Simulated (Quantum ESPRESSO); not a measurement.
```
CELL_PARAMETERS angstrom
      0.00000     6.07186     6.07186
      6.07186     0.00000     6.07186
      6.07186     6.07186     0.00000
ATOMIC_POSITIONS crystal
  Rb 0.75000 0.75000 0.75000
  Rb 0.25000 0.25000 0.25000
  Rb 0.50000 0.50000 0.50000
  Sb 0.00000 0.00000 0.00000
  Br 0.76840 0.23160 0.23160
  Br 0.23160 0.76840 0.76840
  Br 0.23160 0.76840 0.23160
  Br 0.76840 0.23160 0.76840
  Br 0.23160 0.23160 0.76840
  Br 0.76840 0.76840 0.23160
```
The cell comes from the Materials Project (a computed structure). It is Rb3SbBr6 in Fm-3m; whether this form has been observed was not checked. Stability against distortions was not tested.

A lattice sum over point charges, one formal value an element (Rb +1, Sb +3, Br -1), with no Sternheimer factor, costs far less than a self-consistent run. Taken along the main axis of each site's self-consistent tensor, it gives:

```csv
site,"V along that axis, point charges (a.u.)"
"Br (atoms 5, 6, 7, 8, 9, 10)",0.034
```

Problem. How do the values of a PBE PAW density (pw.x of a modified build of Quantum ESPRESSO, JTH datasets) with the all-electron reconstruction of Petrilli and co-workers compare?

Solution. 
| site | Vzz, PAW (a.u.) | PAW over point charges |
|---|---|---|
| Br | 2.232 | 65 |
  Cores are frozen. Against all-electron runs on small test molecules, this scheme's |Vzz| missed by −5 % on Br.
